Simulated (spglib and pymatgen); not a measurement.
Space group P2/c (No. 13); a = 4.483 Å, b = 5.415 Å, c = 5.209 Å, α = γ = 90.00°, β = 93.81°

| atom | site | symmetry | x | y | z |
|---|---|---|---|---|---|
| Li | 2f | 2 | 0.5000 | 0.3530 | 0.2500 |
| Mn | 2e | 2 | 0.0000 | 0.1580 | 0.7500 |
| F | 4g | 1 | 0.2333 | 0.0980 | 0.4048 |
| F | 4g | 1 | 0.2554 | 0.6148 | 0.4041 |

Question: Decompose the zone-centre vibrations into irreducible representations and say which are IR or Raman active.

Answer: Point group 2/m, 12 atoms in the primitive cell, 36 modes. Γ = 8Ag + 10Bg + 8Au + 10Bu. Acoustic: Au + 2Bu. IR active: 7Au + 8Bu. Raman active: 8Ag + 10Bg. Silent: none. (Labels as in phonopy's character tables, standard setting.)

The structure is the DFT-relaxed one (GGA, GGA+U or r2SCAN) of Materials Project entry mp-1176628. By spglib and pymatgen, symprec 0.01 Å.
